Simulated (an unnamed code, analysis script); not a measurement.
## Fixed-spin-moment curve of Ni3Sn2S2

Wanted: E(M), the field that holds each moment, and the spin susceptibility of Ni3Sn2S2.

Method: PBE, PAW set soft_2, in the unnamed code.

### Step 1. The starting structure

It takes space group R-3m (No. 166, trigonal). The conventional cell has a = 5.459 Å, b = 5.459 Å, c = 13.169 Å, α = 90.00°, β = 90.00°, γ = 120.00°. Ni has 2 S at 2.22 Å nearest. Nearest to Sn lie 6 Ni at 2.70 Å and 6 S at 3.22 Å. Sn has 6 Ni at 2.73 Å and 2 S at 2.83 Å nearest. Nearest to S lie 3 Ni at 2.22 Å and 4 Sn at 2.83 to 3.22 Å. Farther neighbours and most contacts between anions are not listed.

The cell of this run holds 7 atoms, 3 of them with a starting moment; values «a cell» refer to the cell of the run in question.

### Step 2. Two spin channels first

First a free collinear run, to see which state the typed moments lead to.

Input file input.yaml:

```yaml
crystal:
  lattice:
    - [2.72972395, 1.5760068573, 4.3895359142]
    - [-2.72972395, 1.5760068573, 4.3895359142]
    - [0.0, -3.1520137147, 4.3895359142]
  atoms:
    - { symbol: Ni, position: [0.0, 0.5, 0.5], spin: 1.0 }
    - { symbol: Ni, position: [0.5, 0.0, 0.5], spin: 1.0 }
    - { symbol: Ni, position: [0.5, 0.5, 0.0], spin: 1.0 }
    - { symbol: Sn, position: [0.5, 0.5, 0.5] }
    - { symbol: Sn, position: [0.0, 0.0, 0.0] }
    - { symbol: S, position: [0.215, 0.215, 0.215] }
    - { symbol: S, position: [0.785, 0.785, 0.785] }
magnetization:
  spin_polarized: true
kpoints:
  mp_grid: { grid: [8, 8, 8] }
hamiltonian:
  xc: pbe
scf:
  occupations: { method: fermi_dirac, width: 0.05 }
  max_iter: 120
  convergence: { dr2_threshold: 1.0e-08 }
output:
  write_density: true
  write_potential: true
  elf: true
  volumetric_format: npy
```

Started as:

```sh
$ dft run input.yaml --threads 1 --pin off --max-ram 2560MiB --backend cpu --events-out ev --progress --plain --runs-dir out
```

Numbers of over 12 decimals in the logs are rounded to 6 here.

Output:

```text
Engine: dft, aarch64-unknown-linux-gnu
Pseudopotentials: kind: paw
Pseudopotential: Ni, paw, valence charge 18, recommended cutoff 420 eV (normal), Ni.paw
Pseudopotential: Sn, paw, valence charge 14, recommended cutoff 420 eV (normal), Sn.paw
Pseudopotential: S, paw, valence charge 6, recommended cutoff 420 eV (normal), S.paw
Functional definition: PBE
  parameter kappa = 0.804
  parameter beta = 0.066725
  exchange = pbe_x(kappa = kappa, mu = beta*pi^2/3)
  correlation = pbe_c(beta = beta)
Crystal: 7 atoms, lattice volume = 113.304 Å³
Basis set: ecut = 420 eV, 2193 PW (Γ)
Bands: 59, of which v1, the nominal top of the filled ones, is band 47 counted from 1 (46 counted from 0)
Symmetry: 12 space group operations
Space group: R-3m (ITA 166), of the structure as read, at distance tolerance 4.8e-5 Å
Magnetic group: BNS 166.97 (UNI 1327), of the structure as read, at distance tolerance 4.8e-5 Å
k-points: 65 of 512
Non-local potential: Ni, projectors of the file, l = 0: 3, l = 1: 2, l = 2: 3, l = 3: 1
Non-local potential: Sn, projectors of the file, l = 0: 2, l = 1: 2, l = 2: 2, l = 3: 2
Non-local potential: S, projectors of the file, l = 0: 2, l = 1: 2, l = 2: 2
PAW form: soft (Blöchl's): semilocal exchange-correlation on the pseudo side does not see the compensation charge
PAW one-centre angular grid: Ni, 590 points (default); XC on 64 Gauss nodes
PAW one-centre angular grid: Sn, 590 points (default); XC on 64 Gauss nodes
PAW one-centre angular grid: S, 110 points (default); XC on 64 Gauss nodes
Initial density: superposition of atomic densities (chi_scale 0.1, normalization cell, long waves kept (reshape's long-wave potential 0.01 eV rms))
Starting moments: Σ|m| = 3 μB on 3 of 7 sites
Initial wavefunctions: pseudopotential atomic-orbital guess
Functional: x = pbe(κ = 0.804, μ = 0.219515), c = pbe(β = 0.066725)
SCF iter   1: F=—  HF=-31367.931541 eV  |F-HF|=—  |Δ(HF+E_count)|=         —  Δρ=1.15e-1 (↑2.80e-2 ↓1.15e-1)  dr2=1.41e1  dr2_m=4.33e0  M=0.367 μB ∫|m|=0.490 μB  β_m=0.30  ethr=3.10e-3  ⟨swp⟩=6.7  Hψ=29851  notcnv=0  defer=70
Mixer restart at iter 1: flushing history
preconditioner: auto → Kerker (q_TF=auto, 2.645 Å⁻¹)  [metal: Δε(μ)=0.009 eV  Ē_g=13.087 eV  σ=0.050 eV  W_gap=0.04  n_scr=26 (ndim 8)  ℏωp=29.2 eV  f_vac=0.000  D(μ)=3.91/eV (n_scr^D=26)]
spin=Collinear: Kerker preconditioning applied to the charge; magnetization (m = ρ↑ − ρ↓) channel mixes plain (no charge-response kernel on spin).
SCF iter   2: F=—  HF=-31372.043660 eV  |F-HF|=—  |Δ(HF+E_count)|=    4.11e0  Δρ=6.38e-2 (↑3.70e-2 ↓6.38e-2)  dr2=4.81e0  dr2_m=2.27e0  M=0.330 μB ∫|m|=0.444 μB  β_m=0.49  ethr=3.10e-3  ⟨swp⟩=3.0  Hψ=12871  notcnv=0  defer=565
SCF iter   3: F=—  HF=-31374.565007 eV  |F-HF|=—  |Δ(HF+E_count)|=    2.52e0  Δρ=5.49e-2 (↑1.72e-2 ↓5.49e-2)  dr2=6.89e0  dr2_m=4.03e-1  M=0.116 μB ∫|m|=0.185 μB  β_m=0.46  ethr=3.10e-3  ⟨swp⟩=2.4  Hψ=10545  notcnv=0  defer=554
SCF iter   4: F=—  HF=-31374.223061 eV  |F-HF|=—  |Δ(HF+E_count)|=   3.42e-1  Δρ=9.00e-3 (↑7.67e-3 ↓9.00e-3)  dr2=4.67e-1  dr2_m=7.36e-3  M=0.019 μB ∫|m|=0.049 μB  β_m=0.73  ethr=3.10e-3  ⟨swp⟩=3.0  Hψ=12127  notcnv=0  defer=554
SCF iter   5: F=—  HF=-31374.249797 eV  |F-HF|=—  |Δ(HF+E_count)|=   2.67e-2  Δρ=7.42e-3 (↑6.60e-3 ↓7.42e-3)  dr2=1.40e-1  dr2_m=2.24e-4  M=0.003 μB ∫|m|=0.006 μB  β_m=0.87  ethr=4.97e-4  ⟨swp⟩=2.7  Hψ=11935  notcnv=0  defer=598
SCF iter   6: F=—  HF=-31374.297579 eV  |F-HF|=—  |Δ(HF+E_count)|=   4.78e-2  Δρ=2.95e-3 (↑2.95e-3 ↓2.80e-3)  dr2=2.72e-2  dr2_m=7.92e-6  M=0.002 μB ∫|m|=0.004 μB  β_m=0.93  ethr=1.49e-4  ⟨swp⟩=2.0  Hψ=10480  notcnv=0  defer=598
SCF iter   7: F=—  HF=-31374.294840 eV  |F-HF|=—  |Δ(HF+E_count)|=   2.74e-3  Δρ=9.74e-4 (↑9.74e-4 ↓8.45e-4)  dr2=3.05e-3  dr2_m=5.23e-6  M=-0.001 μB ∫|m|=0.001 μB  β_m=0.97  ethr=2.90e-5  ⟨swp⟩=2.0  Hψ=10891  notcnv=0  defer=598
SCF iter   8: F=—  HF=-31374.294644 eV  |F-HF|=—  |Δ(HF+E_count)|=   1.96e-4  Δρ=2.35e-4 (↑2.35e-4 ↓2.18e-4)  dr2=1.80e-4  dr2_m=1.56e-7  M=-0.000 μB ∫|m|=0.000 μB  β_m=0.90  ethr=3.25e-6  ⟨swp⟩=1.0  Hψ=8840  notcnv=0  defer=598
SCF iter   9: F=—  HF=-31374.294610 eV  |F-HF|=—  |Δ(HF+E_count)|=   3.38e-5  Δρ=7.87e-5 (↑7.87e-5 ↓6.63e-5)  dr2=2.33e-5  dr2_m=8.59e-8  M=0.000 μB ∫|m|=0.000 μB  β_m=0.95  ethr=1.92e-7  ⟨swp⟩=2.3  Hψ=11824  notcnv=0  defer=598
SCF iter  10: F=—  HF=-31374.294608 eV  |F-HF|=—  |Δ(HF+E_count)|=   1.64e-6  Δρ=2.03e-5 (↑2.03e-5 ↓1.94e-5)  dr2=1.61e-6  dr2_m=1.37e-9  M=-0.000 μB ∫|m|=0.000 μB  β_m=0.98  ethr=2.47e-8  ⟨swp⟩=2.4  Hψ=11982  notcnv=0  defer=598
SCF iter  11: F=—  HF=-31374.294608 eV  |F-HF|=—  |Δ(HF+E_count)|=   2.91e-7  Δρ=6.39e-6 (↑6.39e-6 ↓5.85e-6)  dr2=1.61e-7  dr2_m=1.07e-10  M=-0.000 μB ∫|m|=0.000 μB  β_m=0.97  ethr=1.71e-9  ⟨swp⟩=2.1  Hψ=10967  notcnv=0  defer=598
SCF iter  12: F=—  HF=-31374.294608 eV  |F-HF|=—  |Δ(HF+E_count)|=   1.04e-8  Δρ=3.33e-6 (↑3.33e-6 ↓3.02e-6)  dr2=3.99e-8  dr2_m=3.07e-11  M=-0.000 μB ∫|m|=0.000 μB  β_m=0.98  ethr=1.71e-10  ⟨swp⟩=2.4  Hψ=12482  notcnv=0  defer=598
SCF iter  13: F=—  HF=-31374.294608 eV  |F-HF|=—  |Δ(HF+E_count)|=   3.09e-9  Δρ=2.24e-7 (↑2.24e-7 ↓2.22e-7)  dr2=1.61e-10  dr2_m=2.45e-13  M=-0.000 μB ∫|m|=0.000 μB  β_m=0.93  ethr=4.24e-11  ⟨swp⟩=2.0  Hψ=9254  notcnv=0  defer=598
SCF iter  14: F=-31374.294608 eV  HF=-31374.294608 eV  |F-HF|=1.09e-9  |Δ(HF+E_count)|=  1.46e-10  Δρ=5.67e-7 (↑5.67e-7 ↓5.63e-7)  dr2=1.19e-9  dr2_m=1.59e-14  M=0.000 μB ∫|m|=0.000 μB  ethr=1.00e-12  ⟨swp⟩=9.0  Hψ=30966  notcnv=0
SCF 1 converged in 14 iterations: F = -31374.294608 eV  dr2 = 1.19e-9
  greatest PAW one-centre occupation: 1.001 electrons in one spin orbital (limit 2), on the Ni atom at site 2 (counted from 0), in its partial waves of l = 1
WARN: the starting moments were not kept: the SCF closed with an absolute magnetisation of 2.2e-7 μB, where they sum to 3 μB in size (3 sites). That is at most 0.1 of that sum. Measured as dr2_m measures the in/out step, that magnetisation stands 2.0e-14 eV from none, at or under the dr2_threshold of 1.0e-8 eV: it is no larger than a step whose dr2_m would equal this threshold. The system may hold no moment; this SCF [...]
SCF converged after 14 iterations
Magnetization: 0.0000 μB (47.0000 up, 47.0000 down)
Absolute magnetization: 0.0000 μB (∫|ρ↑−ρ↓|, with the PAW one-centre terms)
Spin contamination: 0.0000 ħ² per cell (⟨S²⟩ above its minimum at these occupations)
Per-site moments (μB) at R_I (Å): [(5.291450432111167e-8, 0.914230), (5.291450423691954e-8, 0.914230), (5.291450452473186e-8, 0.914230), (-2.242505762332258e-9, 1.114575), (1.431398744220007e-9, 1.126011), (-6.839948754138843e-9, 0.914230), (-6.839948743198975e-9, 0.914230)]
Free energy (F): -31374.294608 eV
Harris-Foulkes:  -31374.294608 eV  (|F-HF|=1.09e-9)
Internal energy: -31374.259142 eV  (E = F + TS)
E sigma→0 (E₀):  -31374.276875 eV
Entropy (-TS):   -0.035466 eV (-5.067 meV/atom)
Fermi energy:    13.279563 eV
--- Per-component energies (eV) ---
  E_band       = -1150.990254
  E_kinetic    = 1443.871748
  E_local      = -15907.388219  (includes V_loc(G=0)·N_el)
  E_nonlocal   = 1913.171256
  E_hartree    = 7209.024969
  E_xc         = -1215.199869
  E_vxc        = -697.245074  (∫ρ·V_xc dr)
  E_paw        = -14376.307562  (= ΣΔE_a)
  E_vpaw       = -2321.456857  (= ΣTr[D̂ρ^β])
  E_aug_tail   = 0.001624  (compensation charges beyond the density's cutoff)
  E_ewald      = -10441.433089
  E_smearing   = -0.035466  (= −TS)
  E_closure    = 0.000000  (closes the sum)
  Σ components = -31374.294608   (vs F -31374.294608, Δ=0.00e0)
--- Band table (eV; the first three rows and the last of 130) ---
  k-point 0 ↑: bands = [... 43 lower, 11.9222, 11.9222, 12.5880, 12.8589, 12.9086, 12.9086, 13.3973, 16.4528, ... 8 higher]
  k-point 1 ↑: bands = [... 43 lower, 11.9627, 11.9854, 12.6481, 12.8809, 12.9743, 13.3072, 13.5157, 16.0699, ... 8 higher]
  k-point 2 ↑: bands = [... 43 lower, 11.9777, 12.1037, 12.8262, 12.8505, 13.2209, 13.7027, 14.3944, 15.5294, ... 8 higher]
  k-point 64 ↓: bands = [... 43 lower, 12.5871, 12.8941, 12.8941, 13.0610, 13.0610, 14.1226, 15.9477, 16.3719, ... 8 higher]
```

Run time: 88 s. Hardware: 1 thread of Arm Neoverse V2, shared host; peak memory 0.82 GiB.

The spin moment in the atom's sphere vanishes on all atoms.

Tables count atoms from 1; parts of the log count from 0.

The run ends non-magnetic, with a net moment of 0 μB a cell. The run left the order that was typed.

Valence density in the ac plane of the conventional cell at fractional y = 0.000, with atoms of Ni and Sn and S within 0.2 Å of it. It is the smooth field of the valence electrons, not physical close to the nuclei.

Values in e/Å³, 24 rows by 15 columns, each cell a mean:
```
 8  4  1  0  0  1  6 21 13  2  0  0  0  2  7
 1  1  0  0  0  0  0  1  1  0  0  0  0  0  1
 0  0  0  0  0  0  0  0  0  0  0  0  0  0  0
 1  1  0  0  0  0  0  0  0  0  0  0  0  0  1
 1  1  1  0  0  0  0  0  0  0  0  0  0  1  1
 1  1  1  0  0  0  0  0  0  0  0  0  1  1  1
 1  1  1  0  0  0  0  0  0  0  0  0  0  1  1
 0  0  0  1  1  0  0  0  0  0  1  1  1  0  0
 0  0  0  1  1  0  0  0  0  0  0  1  0  0  0
 0  0  0  0  0  0  0  0  0  0  0  0  0  0  0
 2  1  0  0  0  0  0  0  0  0  0  0  0  1  2
12  5  1  0  0  0  0  0  0  0  0  0  1  3  9
 8  4  1  0  0  0  0  0  0  0  0  0  0  2  7
 1  1  0  0  0  0  0  0  0  0  0  0  0  0  1
 0  0  0  0  0  0  0  0  0  0  0  0  0  0  0
 0  0  0  1  1  0  0  0  0  0  1  1  1  0  0
 0  0  0  1  1  0  0  0  0  0  0  1  1  0  0
 1  1  1  0  0  0  0  0  0  0  0  0  0  1  1
 0  1  1  0  0  0  0  0  0  0  0  0  1  1  1
 1  1  1  0  0  0  0  0  0  0  0  0  0  1  1
 1  0  0  0  0  0  0  0  0  0  0  0  0  0  1
 0  0  0  0  0  0  0  0  0  0  0  0  0  0  0
 2  1  0  0  0  0  1  3  2  1  0  0  0  1  2
12  5  1  0  0  1 10 35 21  3  0  0  1  3  9
```
Columns run along a (5.5 Å), rows up along c (13.2 Å), edges of the conventional cell, whose origin can differ from the input's. Atoms in or near the plane, at fractional coordinates: Ni at (0.50, 0.00), Sn at (0.00, 0.50), Sn at (0.00, 0.00), S at (0.00, 0.21), S at (0.00, 0.78).

ELF in the ac plane of the conventional cell at fractional y = 0.000, with atoms of Ni and Sn and S within 0.2 Å of it. It is the smooth field of the valence electrons, not physical close to the nuclei.

Values, 24 rows by 15 columns, each cell a mean:
```
0.06 0.16 0.30 0.34 0.26 0.21 0.32 0.46 0.40 0.24 0.21 0.33 0.32 0.24 0.09
0.25 0.26 0.25 0.23 0.20 0.19 0.20 0.21 0.21 0.19 0.19 0.22 0.24 0.26 0.26
0.43 0.37 0.22 0.10 0.10 0.17 0.24 0.27 0.26 0.20 0.12 0.09 0.16 0.31 0.42
0.85 0.81 0.62 0.27 0.08 0.10 0.17 0.21 0.19 0.13 0.08 0.15 0.47 0.75 0.84
0.38 0.69 0.81 0.55 0.18 0.10 0.11 0.13 0.12 0.10 0.12 0.36 0.74 0.80 0.48
0.25 0.64 0.78 0.53 0.23 0.16 0.16 0.17 0.17 0.16 0.18 0.38 0.70 0.77 0.39
0.64 0.65 0.47 0.25 0.18 0.20 0.25 0.29 0.27 0.22 0.18 0.20 0.35 0.59 0.65
0.33 0.26 0.18 0.19 0.20 0.19 0.26 0.34 0.31 0.21 0.19 0.20 0.18 0.22 0.31
0.23 0.21 0.18 0.19 0.19 0.19 0.23 0.28 0.26 0.20 0.19 0.19 0.18 0.19 0.22
0.34 0.33 0.30 0.24 0.20 0.18 0.18 0.18 0.18 0.18 0.19 0.22 0.27 0.32 0.34
0.23 0.29 0.33 0.30 0.20 0.13 0.12 0.12 0.12 0.12 0.16 0.26 0.32 0.31 0.25
0.02 0.12 0.29 0.26 0.15 0.08 0.07 0.07 0.07 0.07 0.11 0.22 0.29 0.21 0.04
0.06 0.16 0.30 0.27 0.16 0.09 0.08 0.08 0.08 0.08 0.12 0.23 0.30 0.24 0.08
0.29 0.32 0.34 0.30 0.21 0.15 0.14 0.14 0.14 0.14 0.18 0.26 0.33 0.33 0.31
0.32 0.30 0.25 0.21 0.19 0.19 0.20 0.21 0.20 0.19 0.19 0.20 0.23 0.28 0.32
0.22 0.19 0.17 0.20 0.20 0.19 0.24 0.31 0.28 0.20 0.19 0.20 0.18 0.17 0.21
0.44 0.36 0.22 0.19 0.19 0.19 0.27 0.34 0.31 0.22 0.19 0.19 0.19 0.29 0.42
0.59 0.71 0.60 0.33 0.19 0.19 0.23 0.25 0.24 0.21 0.19 0.25 0.48 0.70 0.65
0.15 0.60 0.80 0.58 0.23 0.14 0.14 0.14 0.14 0.13 0.17 0.41 0.74 0.76 0.30
0.60 0.78 0.79 0.48 0.14 0.09 0.12 0.14 0.13 0.10 0.10 0.30 0.69 0.82 0.67
0.79 0.71 0.49 0.18 0.07 0.12 0.20 0.24 0.22 0.16 0.08 0.10 0.34 0.63 0.77
0.31 0.27 0.19 0.12 0.12 0.18 0.23 0.25 0.24 0.21 0.15 0.11 0.15 0.24 0.30
0.22 0.26 0.28 0.28 0.23 0.19 0.22 0.25 0.24 0.20 0.20 0.27 0.28 0.28 0.23
0.02 0.11 0.29 0.35 0.26 0.21 0.36 0.56 0.46 0.26 0.21 0.34 0.33 0.20 0.04
```
Columns run along a (5.5 Å), rows up along c (13.2 Å), edges of the conventional cell, whose origin can differ from the input's. Atoms in or near the plane, at fractional coordinates: Ni at (0.50, 0.00), Sn at (0.00, 0.50), Sn at (0.00, 0.00), S at (0.00, 0.21), S at (0.00, 0.78).

### Step 3. The same state on a denser mesh

Levels at the Fermi energy are partly filled, so moments and energy differences can hang on the k-mesh, and the state is solved again on a denser one.

input.yaml, as its differences from that of step 2:

```diff
@@ -16,3 +16,3 @@
 kpoints:
-  mp_grid: { grid: [8, 8, 8] }
+  mp_grid: { grid: [9, 9, 9] }
 hamiltonian:
@@ -23,6 +23,3 @@
   convergence: { dr2_threshold: 1.0e-08 }
-output:
-  write_density: true
-  write_potential: true
-  elf: true
-  volumetric_format: npy
+basis:
+  ecutwfc: 420.0
```

Started as:

```sh
$ dft run input.yaml --threads 2 --pin off --max-ram 5120MiB --backend cpu --events-out ev --progress --plain --runs-dir out
```

Output:

```text
[...]
Crystal: 7 atoms, lattice volume = 113.304 Å³
Basis set: ecut = 420 eV, 2193 PW (Γ)
Bands: 59, of which v1, the nominal top of the filled ones, is band 47 counted from 1 (46 counted from 0)
Symmetry: 12 space group operations
[...]
k-points: 85 of 729
[...]
Starting moments: Σ|m| = 3 μB on 3 of 7 sites
[...]
Free energy (F): -31374.296349 eV
[...]
Internal energy: -31374.263396 eV  (E = F + TS)
E sigma→0 (E₀):  -31374.279872 eV
Entropy (-TS):   -0.032953 eV (-4.708 meV/atom)
Fermi energy:    13.281698 eV
[...]
[key lines of the parts left out:]
SCF converged after 14 iterations
Magnetization: 0.0000 μB (47.0000 up, 47.0000 down)
```

Run time: 49 s. Hardware: 2 threads; peak memory 0.96 GiB; 97 s of CPU time.

The spin moment in the atom's sphere vanishes on all atoms.

The run ends non-magnetic, with a net moment of 0 μB a cell, against 0 μB on the first mesh.

### Step 4. Without spin

The state without spin is the zero of E(M).

input.yaml, the sections that differ from step 3:

```yaml
crystal:
  lattice:
    - [2.72972395, 1.5760068573, 4.3895359142]
    - [-2.72972395, 1.5760068573, 4.3895359142]
    - [0.0, -3.1520137147, 4.3895359142]
  atoms:
    - { symbol: Ni, position: [0.0, 0.5, 0.5] }
    - { symbol: Ni, position: [0.5, 0.0, 0.5] }
    - { symbol: Ni, position: [0.5, 0.5, 0.0] }
    - { symbol: Sn, position: [0.5, 0.5, 0.5] }
    - { symbol: Sn, position: [0.0, 0.0, 0.0] }
    - { symbol: S, position: [0.215, 0.215, 0.215] }
    - { symbol: S, position: [0.785, 0.785, 0.785] }
# kpoints, hamiltonian, scf, basis: as in step 3
# magnetization: removed
```

Started as:

```sh
$ dft run input.yaml --threads 1 --pin off --max-ram 2560MiB --backend cpu --events-out ev --progress --plain --runs-dir out
```

Output:

```text
[...]
Crystal: 7 atoms, lattice volume = 113.304 Å³
Basis set: ecut = 420 eV, 2193 PW (Γ)
Bands: 54, of which v1, the nominal top of the filled ones, is band 47 counted from 1 (46 counted from 0)
Symmetry: 12 space group operations
[...]
k-points: 85 of 729
[...]
SCF iter   1: F=—  HF=-31374.296804 eV  |F-HF|=—  |Δ(HF+E_count)|=         —  Δρ=4.01e-3  dr2=8.31e-3  ethr=1.77e-3  ⟨swp⟩=7.2  Hψ=17741  notcnv=0
[...]
SCF iter   8: F=-31374.296349 eV  HF=-31374.296349 eV  |F-HF|=3.41e-9  |Δ(HF+E_count)|=   2.02e-9  Δρ=1.81e-6  dr2=5.12e-9  ethr=1.06e-11  ⟨swp⟩=3.0  Hψ=12740  notcnv=0
SCF 1 converged in 8 iterations: F = -31374.296349 eV  dr2 = 5.12e-9
[...]
SCF converged after 8 iterations
Free energy (F): -31374.296349 eV
[...]
Internal energy: -31374.263395 eV  (E = F + TS)
E sigma→0 (E₀):  -31374.279872 eV
Entropy (-TS):   -0.032953 eV (-4.708 meV/atom)
Fermi energy:    13.281708 eV
[...]
```

It took 25 s on 1 thread; peak memory 0.61 GiB.

### Step 5. Without spin, levels printed

input.yaml, as its differences from that of step 4:

```diff
@@ -23 +23,3 @@
   ecutwfc: 420.0
+output:
+  eigenvalues: true
```

Output:

```text
[...]
Crystal: 7 atoms, lattice volume = 113.304 Å³
Basis set: ecut = 420 eV, 2193 PW (Γ)
Bands: 57, of which v1, the nominal top of the filled ones, is band 47 counted from 1 (46 counted from 0)
Symmetry: 12 space group operations
[...]
k-points: 85 of 729
[...]
--- Band table (eV; the first three rows and the last of 85) ---
  k-point 0: bands = [... 43 lower, 11.9232, 11.9232, 12.5891, 12.8602, 12.9102, 12.9102, 13.3984, 16.4524, ... 6 higher]
  k-point 1: bands = [... 43 lower, 11.9575, 11.9753, 12.6359, 12.8842, 12.9615, 13.2221, 13.4923, 16.1370, ... 6 higher]
  k-point 2: bands = [... 43 lower, 11.9831, 12.0734, 12.7841, 12.8595, 13.1442, 13.6733, 14.1318, 15.6109, ... 6 higher]
  k-point 84: bands = [... 43 lower, 12.4303, 12.4804, 12.9420, 13.1409, 13.2449, 14.6601, 15.6696, 16.3010, ... 6 higher]
[key lines of the parts left out:]
SCF converged after 8 iterations
Free energy (F): -31374.296349 eV
Fermi energy:    13.281710 eV
```

Elapsed: 29 s, on 1 thread; peak memory 0.62 GiB.

### Step 6. Total moment fixed at 0.5 μB

Two Fermi levels, one a spin, hold the total moment exactly, which reaches states that a free run would leave.

input.yaml, the sections that differ from step 5:

```yaml
crystal:
  lattice:
    - [2.72972395, 1.5760068573, 4.3895359142]
    - [-2.72972395, 1.5760068573, 4.3895359142]
    - [0.0, -3.1520137147, 4.3895359142]
  atoms:
    - { symbol: Ni, position: [0.0, 0.5, 0.5], spin: 0.1666 }
    - { symbol: Ni, position: [0.5, 0.0, 0.5], spin: 0.1667 }
    - { symbol: Ni, position: [0.5, 0.5, 0.0], spin: 0.1667 }
    - { symbol: Sn, position: [0.5, 0.5, 0.5] }
    - { symbol: Sn, position: [0.0, 0.0, 0.0] }
    - { symbol: S, position: [0.215, 0.215, 0.215] }
    - { symbol: S, position: [0.785, 0.785, 0.785] }
magnetization:
  spin_polarized: true
  initial_magnetization: 0.5
  spin_locking: { lock_magnetization: hard }
# kpoints, hamiltonian, scf, basis: as in step 5
# output: removed
```

Output:

```text
[...]
Crystal: 7 atoms, lattice volume = 113.304 Å³
Basis set: ecut = 420 eV, 2193 PW (Γ)
Bands: 57, of which v1, the nominal top of the filled ones, is band 47 counted from 1 (46 counted from 0)
Symmetry: 4 space group operations
[...]
k-points: 205 of 729
[...]
Starting moments: Σ|m| = 0.5 μB on 3 of 7 sites
[...]
SCF iter   1: F=—  HF=-31367.387463 eV  |F-HF|=—  |Δ(HF+E_count)|=         —  Δρ=5.68e-2 (↑5.21e-2 ↓5.68e-2)  dr2=1.47e1  dr2_m=8.73e-3  M=0.500 μB ∫|m|=0.507 μB  β_m=0.30  ethr=3.10e-3  ⟨swp⟩=6.6  Hψ=90027  notcnv=0  defer=111
[...]
SCF iter  15: F=-31374.277993 eV  HF=-31374.277993 eV  |F-HF|=1.03e-9  |Δ(HF+E_count)|=  1.20e-10  Δρ=5.73e-7 (↑5.06e-7 ↓5.73e-7)  dr2=9.53e-10  dr2_m=1.67e-12  M=0.500 μB ∫|m|=0.519 μB  ethr=2.56e-12  ⟨swp⟩=1.3  Hψ=62948  notcnv=0
SCF 1 converged in 15 iterations: F = -31374.277993 eV  dr2 = 9.53e-10
[...]
SCF converged after 15 iterations
Stability checked in part: among states of this total moment the steps that led to this state did not find it unstable. No probe was made; neither looks for a lower state of another moment (fixed_total_moment; see scf.lower_state_search)
Magnetization: 0.5000 μB (47.2500 up, 46.7500 down)
Absolute magnetization: 0.5124 μB (∫|ρ↑−ρ↓|, with the PAW one-centre terms)
[...]
Per-site moments (μB) at R_I (Å): [(0.122298, 0.914230), (0.122297, 0.914230), (0.122297, 0.914230), (0.018406, 1.114575), (0.014851, 1.126011), (0.025647, 0.914230), (0.025647, 0.914230)]
Free energy (F): -31374.277993 eV
[...]
Internal energy: -31374.245634 eV  (E = F + TS)
E sigma→0 (E₀):  -31374.261814 eV
Entropy (-TS):   -0.032359 eV (-4.623 meV/atom)
Fermi energy:    13.321052 (↑ 13.403342, ↓ 13.238762) eV
[...]
```

The job ended after 3.9 min (1 thread; peak memory 1.7 GiB).

The energy is 18.4 meV from the state without spin, and the largest site carries 0.122 μB.

[end of part 1 of 2]

[Logs and program files are shortened in this print: banners, set-up blocks, solver, clock and traceback lines can be left out without a mark of their own.]

[Logs are printed without paths, hosts, clocks, repeated set-up lines and the standing remarks that a program may print on its own settings, such as how far it seeks lower states.]

[Hosts, paths, dates, database ids (printed as entryN), source tags and the programs' standing remarks are cut or masked in the printed files.]
